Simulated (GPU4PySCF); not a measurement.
GPU4PySCF input file for DABNA-1 (C30H21BN2), SMILES c1ccc(N2c3ccccc3B3c4ccccc4N(c4ccccc4)c4cccc2c43)cc1, PBE/def2-SVP. Coordinates come from a B3LYP-D3(BJ)/def2-SVP optimisation. Other conformers were not sampled.

```python
import numpy as np
import cupy as cp
from pyscf import gto, lo
from gpu4pyscf import dft
from gpu4pyscf.pop import esp
from gpu4pyscf.qmmm import mbis
from gpu4pyscf.properties import polarizability

mol = gto.M(
    atom='''
    C     5.99278884    0.31329612    2.49226955
    C     5.44438542   -0.94323873    2.21595824
    C     4.26988269   -1.04497015    1.46749126
    C     3.64488159    0.11282445    0.99455598
    N     2.43597443    0.01419073    0.22696890
    C     2.54298652   -0.14918325   -1.16127272
    C     3.82928614   -0.26445157   -1.74096548
    C     3.96983368   -0.50624013   -3.09986939
    C     2.84118848   -0.65321464   -3.91789422
    C     1.58128040   -0.50497464   -3.35416663
    C     1.38121478   -0.21573065   -1.98420189
    B     0.00000000   -0.00000000   -1.31915788
    C    -1.38121478    0.21573065   -1.98420189
    C    -1.58128041    0.50497464   -3.35416663
    C    -2.84118848    0.65321465   -3.91789421
    C    -3.96983368    0.50624013   -3.09986939
    C    -3.82928614    0.26445157   -1.74096548
    C    -2.54298652    0.14918325   -1.16127272
    N    -2.43597443   -0.01419072    0.22696889
    C    -3.64488160   -0.11282445    0.99455598
    C    -4.18916701   -1.36975342    1.26968753
    C    -5.36423771   -1.46881916    2.01875704
    C    -5.99278885   -0.31329612    2.49226955
    C    -5.44438541    0.94323874    2.21595824
    C    -4.26988269    1.04497015    1.46749126
    C    -1.22459102   -0.01119697    0.92438660
    C    -1.21963218   -0.02605547    2.33206428
    C     0.00000000    0.00000000    3.00355547
    C     1.21963218    0.02605546    2.33206428
    C     1.22459102    0.01119697    0.92438660
    C    -0.00000000    0.00000000    0.19907941
    C     4.18916701    1.36975342    1.26968753
    C     5.36423771    1.46881916    2.01875704
    H     6.91169017    0.39170182    3.07785151
    H     5.93318928   -1.84786811    2.58494104
    H     3.82686101   -2.01674857    1.24194841
    H     4.71952085   -0.18044361   -1.12100990
    H     4.97326128   -0.59975035   -3.52318837
    H     2.95137872   -0.88055181   -4.98042847
    H     0.70754076   -0.64121019   -3.99054806
    H    -0.70754076    0.64121020   -3.99054807
    H    -2.95137872    0.88055181   -4.98042847
    H    -4.97326128    0.59975035   -3.52318836
    H    -4.71952085    0.18044360   -1.12100991
    H    -3.68352352   -2.26020132    0.89173646
    H    -5.79007507   -2.45170620    2.23320767
    H    -6.91169016   -0.39170181    3.07785150
    H    -5.93318928    1.84786811    2.58494103
    H    -3.82686101    2.01674857    1.24194841
    H    -2.14808218   -0.04536147    2.89754468
    H    -0.00000000   -0.00000000    4.09670373
    H     2.14808218    0.04536147    2.89754468
    H     3.68352352    2.26020132    0.89173645
    H     5.79007507    2.45170620    2.23320767
    ''',
    basis='def2-SVP',
    charge=0,
    spin=0,
    max_memory=12000,
    verbose=4,
)
mf = dft.RKS(mol, xc='pbe').density_fit(auxbasis='def2-universal-jkfit')
mf.grids.atom_grid = (99, 590)
mf.conv_tol = 1e-10
mf.max_cycle = 100
mf.kernel()
print('orbital energies / hartree', mf.mo_energy.get()[max(0, mol.nelectron // 2 - 10):mol.nelectron // 2 + 6].round(5))

# [left out here: the lines that compute and print the populations, bond orders and multipoles]
```

Program output:

```
PySCF version 2.14.0
CUDA Environment
    CuPy 14.2.0
    CUDA Path x86_64-linux
    CUDA Build Version 12090
    CUDA Driver Version 13020
    CUDA Runtime Version 12090
CUDA toolkit
    cuSolver (11, 7, 5)
    cuBLAS 120903
    cuTENSOR 20800
Device info
    Device name b'NVIDIA H100 80GB HBM3'
    Device global memory 79.18 GB
    CuPy memory fraction 0.9
    Num. Devices 1
GPU4PySCF 1.9.2
GPU4PySCF path  gpu4pyscf

[INPUT] verbose = 4
[INPUT] num. atoms = 54
[INPUT] num. electrons = 220
[INPUT] charge = 0
[INPUT] spin (= nelec alpha-beta = 2S) = 0
[INPUT] symmetry False subgroup None
[INPUT] Mole.unit = angstrom
[INPUT] Symbol           X                Y                Z      unit          X                Y                Z       unit  Magmom
[INPUT]  1 C      5.992788840000   0.313296120000   2.492269550000 AA   11.324729629950   0.592043862689   4.709706878093 Bohr   0.0
[INPUT]  2 C      5.444385420000  -0.943238730000   2.215958240000 AA   10.288397360375  -1.782462869783   4.187554177073 Bohr   0.0
[INPUT]  3 C      4.269882690000  -1.044970150000   1.467491260000 AA    8.068908868121  -1.974707391846   2.773156571593 Bohr   0.0
[INPUT]  4 C      3.644881590000   0.112824450000   0.994555980000 AA    6.887827961569   0.213207310655   1.879438417748 Bohr   0.0
[INPUT]  5 N      2.435974430000   0.014190730000   0.226968900000 AA    4.603324519143   0.026816593208   0.428909059794 Bohr   0.0
[INPUT]  6 C      2.542986520000  -0.149183250000  -1.161272720000 AA    4.805548061261  -0.281915484873  -2.194487396729 Bohr   0.0
[INPUT]  7 C      3.829286140000  -0.264451570000  -1.740965480000 AA    7.236302057193  -0.499741040511  -3.289947949522 Bohr   0.0
[INPUT]  8 C      3.969833680000  -0.506240130000  -3.099869390000 AA    7.501898415274  -0.956655198964  -5.857904169023 Bohr   0.0
[INPUT]  9 C      2.841188480000  -0.653214640000  -3.917894220000 AA    5.369068095469  -1.234396770156  -7.403747060816 Bohr   0.0
[INPUT] 10 C      1.581280400000  -0.504974640000  -3.354166630000 AA    2.988186882143  -0.954263769451  -6.338456306855 Bohr   0.0
[INPUT] 11 C      1.381214780000  -0.215730650000  -1.984201890000 AA    2.610117653401  -0.407671845174  -3.749598147944 Bohr   0.0
[INPUT] 12 B      0.000000000000   0.000000000000  -1.319157880000 AA    0.000000000000   0.000000000000  -2.492847108262 Bohr   0.0
[INPUT] 13 C     -1.381214780000   0.215730650000  -1.984201890000 AA   -2.610117653401   0.407671845174  -3.749598147944 Bohr   0.0
[INPUT] 14 C     -1.581280410000   0.504974640000  -3.354166630000 AA   -2.988186901040   0.954263769451  -6.338456306855 Bohr   0.0
[INPUT] 15 C     -2.841188480000   0.653214650000  -3.917894210000 AA   -5.369068095469   1.234396789054  -7.403747041919 Bohr   0.0
[INPUT] 16 C     -3.969833680000   0.506240130000  -3.099869390000 AA   -7.501898415274   0.956655198964  -5.857904169023 Bohr   0.0
[INPUT] 17 C     -3.829286140000   0.264451570000  -1.740965480000 AA   -7.236302057193   0.499741040511  -3.289947949522 Bohr   0.0
[INPUT] 18 C     -2.542986520000   0.149183250000  -1.161272720000 AA   -4.805548061261   0.281915484873  -2.194487396729 Bohr   0.0
[INPUT] 19 N     -2.435974430000  -0.014190720000   0.226968890000 AA   -4.603324519143  -0.026816574310   0.428909040897 Bohr   0.0
[INPUT] 20 C     -3.644881600000  -0.112824450000   0.994555980000 AA   -6.887827980467  -0.213207310655   1.879438417748 Bohr   0.0
[INPUT] 21 C     -4.189167010000  -1.369753420000   1.269687530000 AA   -7.916378338963  -2.588458821986   2.399361695475 Bohr   0.0
[INPUT] 22 C     -5.364237710000  -1.468819160000   2.018757040000 AA  -10.136940138964  -2.775665938914   3.814897917638 Bohr   0.0
[INPUT] 23 C     -5.992788850000  -0.313296120000   2.492269550000 AA  -11.324729648847  -0.592043862689   4.709706878093 Bohr   0.0
[INPUT] 24 C     -5.444385410000   0.943238740000   2.215958240000 AA  -10.288397341478   1.782462888680   4.187554177073 Bohr   0.0
[INPUT] 25 C     -4.269882690000   1.044970150000   1.467491260000 AA   -8.068908868121   1.974707391846   2.773156571593 Bohr   0.0
[INPUT] 26 C     -1.224591020000  -0.011196970000   0.924386600000 AA   -2.314141642402  -0.021159206725   1.746837507218 Bohr   0.0
[INPUT] 27 C     -1.219632180000  -0.026055470000   2.332064280000 AA   -2.304770792906  -0.049237702347   4.406962794081 Bohr   0.0
[INPUT] 28 C      0.000000000000   0.000000000000   3.003555470000 AA    0.000000000000   0.000000000000   5.675897238239 Bohr   0.0
[INPUT] 29 C      1.219632180000   0.026055460000   2.332064280000 AA    2.304770792906   0.049237683450   4.406962794081 Bohr   0.0
[INPUT] 30 C      1.224591020000   0.011196970000   0.924386600000 AA    2.314141642402   0.021159206725   1.746837507218 Bohr   0.0
[INPUT] 31 C      0.000000000000   0.000000000000   0.199079410000 AA    0.000000000000   0.000000000000   0.376205561940 Bohr   0.0
[...]
converged SCF energy = -1287.72490107323
orbital energies / hartree [-0.24527 -0.24413 -0.23982 -0.23907 -0.23762 -0.22436 -0.21592 -0.21535
 -0.18936 -0.16098 -0.07229 -0.0556  -0.05504 -0.05299 -0.05281 -0.0353 ]
Mulliken charges [ 0.0304 -0.0027  0.0763 -0.0801 -0.1408  0.0628  0.0138 -0.0055  0.0382
 -0.0673  0.0988 -0.1929  0.0988 -0.0673  0.0382 -0.0055  0.0138  0.0628
 -0.1408 -0.0801  0.0819 -0.0008  0.0304 -0.0027  0.0763  0.0637  0.0136
 -0.0084  0.0136  0.0637  0.0469  0.0819 -0.0008 -0.0021 -0.0016 -0.0091
 -0.0101 -0.0128 -0.0204 -0.0095 -0.0095 -0.0204 -0.0128 -0.0101 -0.0107
 -0.0015 -0.0021 -0.0016 -0.0091 -0.0201 -0.0143 -0.0201 -0.0107 -0.0015] spin [0. 0. 0. 0. 0. 0. 0. 0. 0. 0. 0. 0. 0. 0. 0. 0. 0. 0. 0. 0. 0. 0. 0. 0.
 0. 0. 0. 0. 0. 0. 0. 0. 0. 0. 0. 0. 0. 0. 0. 0. 0. 0. 0. 0. 0. 0. 0. 0.
 0. 0. 0. 0. 0. 0.]
lowdin charges [-0.0247 -0.0241 -0.0198  0.01    0.0459  0.046  -0.0582 -0.0187 -0.0518
 -0.0022 -0.0561 -0.1581 -0.0561 -0.0022 -0.0518 -0.0187 -0.0582  0.046
  0.0459  0.01   -0.0179 -0.0232 -0.0247 -0.0241 -0.0198  0.0507 -0.0837
 -0.0111 -0.0837  0.0507 -0.0651 -0.0179 -0.0232  0.0333  0.0343  0.0393
  0.0321  0.0299  0.0269  0.0294  0.0294  0.0269  0.0299  0.0321  0.0393
  0.0344  0.0333  0.0343  0.0393  0.0302  0.0315  0.0302  0.0393  0.0344] spin [0. 0. 0. 0. 0. 0. 0. 0. 0. 0. 0. 0. 0. 0. 0. 0. 0. 0. 0. 0. 0. 0. 0. 0.
 0. 0. 0. 0. 0. 0. 0. 0. 0. 0. 0. 0. 0. 0. 0. 0. 0. 0. 0. 0. 0. 0. 0. 0.
 0. 0. 0. 0. 0. 0.]
meta_lowdin charges [-0.1025 -0.1024 -0.1136  0.0851 -0.0673  0.0944 -0.1503 -0.0931 -0.1279
 -0.0843 -0.0968 -0.0113 -0.0968 -0.0843 -0.1279 -0.0931 -0.1503  0.0944
 -0.0673  0.0851 -0.1115 -0.1017 -0.1025 -0.1024 -0.1136  0.1019 -0.1777
 -0.0852 -0.1777  0.1019 -0.1198 -0.1115 -0.1017  0.1098  0.1111  0.1197
  0.1118  0.1046  0.1023  0.1019  0.1019  0.1023  0.1046  0.1118  0.1197
  0.1112  0.1098  0.1111  0.1197  0.1109  0.1059  0.1109  0.1197  0.1112] spin [0. 0. 0. 0. 0. 0. 0. 0. 0. 0. 0. 0. 0. 0. 0. 0. 0. 0. 0. 0. 0. 0. 0. 0.
 0. 0. 0. 0. 0. 0. 0. 0. 0. 0. 0. 0. 0. 0. 0. 0. 0. 0. 0. 0. 0. 0. 0. 0.
 0. 0. 0. 0. 0. 0.]
IAO charges [-0.1407 -0.1405 -0.1506  0.0852 -0.0792  0.1021 -0.1859 -0.1302 -0.165
 -0.1156 -0.1314  0.072  -0.1314 -0.1156 -0.165  -0.1302 -0.1859  0.1021
 -0.0792  0.0852 -0.148  -0.1399 -0.1407 -0.1405 -0.1506  0.1098 -0.2133
 -0.1215 -0.2133  0.1098 -0.1561 -0.148  -0.1399  0.148   0.1493  0.1578
  0.1471  0.1425  0.1399  0.1361  0.1361  0.1399  0.1425  0.1471  0.158
  0.1494  0.148   0.1493  0.1578  0.1461  0.1437  0.1461  0.158   0.1494] spin [0. 0. 0. 0. 0. 0. 0. 0. 0. 0. 0. 0. 0. 0. 0. 0. 0. 0. 0. 0. 0. 0. 0. 0.
 0. 0. 0. 0. 0. 0. 0. 0. 0. 0. 0. 0. 0. 0. 0. 0. 0. 0. 0. 0. 0. 0. 0. 0.
 0. 0. 0. 0. 0. 0.]
bond order C1-C2: Mayer 1.377, Wiberg (Lowdin) 1.463
bond order C2-C3: Mayer 1.346, Wiberg (Lowdin) 1.466
bond order C1-C4: Mayer 0.088, Wiberg (Lowdin) 0.112
bond order C3-C4: Mayer 1.401, Wiberg (Lowdin) 1.410
bond order C4-N5: Mayer 0.937, Wiberg (Lowdin) 1.024
bond order N5-C6: Mayer 1.094, Wiberg (Lowdin) 1.174
bond order C6-C7: Mayer 1.297, Wiberg (Lowdin) 1.344
bond order C7-C8: Mayer 1.395, Wiberg (Lowdin) 1.511
bond order C8-C9: Mayer 1.311, Wiberg (Lowdin) 1.411
bond order C7-C10: Mayer 0.079, Wiberg (Lowdin) 0.110
bond order C9-C10: Mayer 1.397, Wiberg (Lowdin) 1.504
bond order C6-C11: Mayer 1.279, Wiberg (Lowdin) 1.296
bond order C10-C11: Mayer 1.262, Wiberg (Lowdin) 1.364
bond order C6-B12: Mayer 0.013, Wiberg (Lowdin) 0.103
bond order C10-B12: Mayer 0.018, Wiberg (Lowdin) 0.101
bond order C11-B12: Mayer 1.137, Wiberg (Lowdin) 1.080
bond order B12-C13: Mayer 1.137, Wiberg (Lowdin) 1.080
bond order B12-C14: Mayer 0.018, Wiberg (Lowdin) 0.101
bond order C13-C14: Mayer 1.262, Wiberg (Lowdin) 1.364
bond order C14-C15: Mayer 1.397, Wiberg (Lowdin) 1.504
bond order C15-C16: Mayer 1.311, Wiberg (Lowdin) 1.411
bond order C14-C17: Mayer 0.079, Wiberg (Lowdin) 0.110
bond order C16-C17: Mayer 1.395, Wiberg (Lowdin) 1.511
bond order B12-C18: Mayer 0.013, Wiberg (Lowdin) 0.103
bond order C13-C18: Mayer 1.279, Wiberg (Lowdin) 1.296
bond order C17-C18: Mayer 1.297, Wiberg (Lowdin) 1.344
bond order C18-N19: Mayer 1.094, Wiberg (Lowdin) 1.174
bond order N19-C20: Mayer 0.937, Wiberg (Lowdin) 1.024
bond order C20-C21: Mayer 1.416, Wiberg (Lowdin) 1.418
bond order C21-C22: Mayer 1.343, Wiberg (Lowdin) 1.464
bond order C20-C23: Mayer 0.088, Wiberg (Lowdin) 0.112
bond order C22-C23: Mayer 1.379, Wiberg (Lowdin) 1.466
bond order C21-C24: Mayer 0.086, Wiberg (Lowdin) 0.113
bond order C23-C24: Mayer 1.377, Wiberg (Lowdin) 1.463
bond order C20-C25: Mayer 1.401, Wiberg (Lowdin) 1.410
bond order C22-C25: Mayer 0.086, Wiberg (Lowdin) 0.113
bond order C24-C25: Mayer 1.346, Wiberg (Lowdin) 1.466
bond order B12-C26: Mayer 0.007, Wiberg (Lowdin) 0.102
bond order N19-C26: Mayer 1.101, Wiberg (Lowdin) 1.182
bond order C26-C27: Mayer 1.310, Wiberg (Lowdin) 1.362
bond order C27-C28: Mayer 1.329, Wiberg (Lowdin) 1.461
bond order C28-C29: Mayer 1.329, Wiberg (Lowdin) 1.461
bond order N5-C30: Mayer 1.101, Wiberg (Lowdin) 1.182
bond order B12-C30: Mayer 0.007, Wiberg (Lowdin) 0.102
bond order C29-C30: Mayer 1.310, Wiberg (Lowdin) 1.362
bond order B12-C31: Mayer 1.199, Wiberg (Lowdin) 1.145
bond order C26-C31: Mayer 1.228, Wiberg (Lowdin) 1.269
bond order C30-C31: Mayer 1.228, Wiberg (Lowdin) 1.269
bond order C2-C32: Mayer 0.086, Wiberg (Lowdin) 0.113
bond order C4-C32: Mayer 1.416, Wiberg (Lowdin) 1.418
bond order C1-C33: Mayer 1.379, Wiberg (Lowdin) 1.466
bond order C3-C33: Mayer 0.086, Wiberg (Lowdin) 0.113
bond order C32-C33: Mayer 1.343, Wiberg (Lowdin) 1.464
bond order C1-H34: Mayer 0.980, Wiberg (Lowdin) 0.931
bond order C2-H35: Mayer 0.973, Wiberg (Lowdin) 0.929
bond order C3-H36: Mayer 0.980, Wiberg (Lowdin) 0.926
bond order C7-H37: Mayer 0.962, Wiberg (Lowdin) 0.918
bond order C8-H38: Mayer 0.972, Wiberg (Lowdin) 0.929
bond order C9-H39: Mayer 0.981, Wiberg (Lowdin) 0.931
bond order C10-H40: Mayer 0.964, Wiberg (Lowdin) 0.911
bond order C14-H41: Mayer 0.964, Wiberg (Lowdin) 0.911
bond order C15-H42: Mayer 0.981, Wiberg (Lowdin) 0.931
bond order C16-H43: Mayer 0.972, Wiberg (Lowdin) 0.929
bond order C17-H44: Mayer 0.962, Wiberg (Lowdin) 0.918
bond order C21-H45: Mayer 0.980, Wiberg (Lowdin) 0.926
bond order C22-H46: Mayer 0.972, Wiberg (Lowdin) 0.929
bond order C23-H47: Mayer 0.980, Wiberg (Lowdin) 0.931
bond order C24-H48: Mayer 0.973, Wiberg (Lowdin) 0.929
bond order C25-H49: Mayer 0.980, Wiberg (Lowdin) 0.926
bond order C27-H50: Mayer 0.969, Wiberg (Lowdin) 0.920
bond order C28-H51: Mayer 0.965, Wiberg (Lowdin) 0.926
bond order C29-H52: Mayer 0.969, Wiberg (Lowdin) 0.920
bond order C32-H53: Mayer 0.980, Wiberg (Lowdin) 0.926
bond order C33-H54: Mayer 0.972, Wiberg (Lowdin) 0.929
dipole / D [-0.     -0.      2.5751] traceless quadrupole (Buckingham) / D A [[ 28.6044   1.3336  -0.    ]
 [  1.3336 -17.6612   0.    ]
 [ -0.       0.     -10.9431]]
ESP charges [-0.1472 -0.1094 -0.2456  0.5184 -0.5868  0.49   -0.4009 -0.002  -0.2102
 -0.0449 -0.2611  0.2348 -0.1865 -0.0678 -0.2135  0.0013 -0.3505  0.3585
 -0.4545  0.5176 -0.278  -0.0886 -0.16   -0.0856 -0.2646  0.4552 -0.4758
  0.093  -0.5027  0.5475 -0.4448 -0.2597 -0.1034  0.1257  0.1249  0.1466
  0.1628  0.0981  0.1182  0.1002  0.1009  0.1211  0.0947  0.1469  0.1516
  0.1226  0.1264  0.1187  0.1467  0.171   0.0973  0.1775  0.151   0.1247]
RESP charges [-0.0843 -0.1469 -0.0705  0.0576  0.0265  0.0678 -0.1884 -0.1062 -0.1266
 -0.1242 -0.0222 -0.0367  0.0015 -0.1285 -0.1429 -0.0963 -0.1739  0.0444
  0.0325  0.0637 -0.0792 -0.1469 -0.0808 -0.1366 -0.0742  0.0241 -0.204
 -0.1133 -0.187   0.0208 -0.013  -0.0718 -0.1425  0.1096  0.1189  0.1076
  0.121   0.1115  0.1039  0.1058  0.1041  0.1094  0.1095  0.1129  0.1086
  0.1202  0.1071  0.1142  0.1064  0.1252  0.1219  0.1163  0.1055  0.1182]
static polarisability / bohr^3 [[526.778  -6.781   0.   ]
 [ -6.781 216.523  -0.   ]
 [  0.     -0.    412.083]]
```

Self-consistency was reached.
